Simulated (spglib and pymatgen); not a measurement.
**Ce2Zn4Ru: one structure**

A powder of Ce2Zn4Ru is tetragonal.

Simulated powder pattern, Co Kα, λ = 1.79026 Å (kinematic, ideal powder, no thermal factors, no anomalous dispersion; the 18 strongest lines at most, above 1 %, up to 2θ = 90°):

```json
[
 {"2θ (°)": "29.02", "I/Imax (%)": "34"},
 {"2θ (°)": "35.46", "I/Imax (%)": "16"},
 {"2θ (°)": "38.45", "I/Imax (%)": "84"},
 {"2θ (°)": "41.51", "I/Imax (%)": "100"},
 {"2θ (°)": "43.18", "I/Imax (%)": "9.6"},
 {"2θ (°)": "45.75", "I/Imax (%)": "98"},
 {"2θ (°)": "46.68", "I/Imax (%)": "26"},
 {"2θ (°)": "48.88", "I/Imax (%)": "77"},
 {"2θ (°)": "50.58", "I/Imax (%)": "34"},
 {"2θ (°)": "60.15", "I/Imax (%)": "16"},
 {"2θ (°)": "63.47", "I/Imax (%)": "34"},
 {"2θ (°)": "66.02", "I/Imax (%)": "8.5"},
 {"2θ (°)": "68.15", "I/Imax (%)": "29"},
 {"2θ (°)": "72.28", "I/Imax (%)": "8.2"},
 {"2θ (°)": "78.73", "I/Imax (%)": "42"},
 {"2θ (°)": "79.70", "I/Imax (%)": "10"},
 {"2θ (°)": "81.52", "I/Imax (%)": "8.9"},
 {"2θ (°)": "88.30", "I/Imax (%)": "16"}
]
```

Problem. What lattice and cell parameters give these lines?

Solution. Centring P, a = b = 7.1445 Å, c = 5.1744 Å, α = β = γ = 90.00°. Lines: 29.02° (200), 35.46° (201), 38.45° (211), 41.51° (220), 43.18° (102), 45.75° (112), 46.68° (310), 48.88° (301), 50.58° (202), 60.15° (400), 63.47° (312), 66.02° (411), 68.15° (420), 72.28° (213), 78.73° (332), 79.70° (303), 81.52° (313), 88.30° (521). The structure behind the pattern has space group P4/nmm, origin choice 1 (No. 129); the lines alone need not fix it.

The structure is the DFT-relaxed one (GGA, GGA+U or r2SCAN) of Materials Project entry mp-606377. By spglib and pymatgen, symprec 0.01 Å.
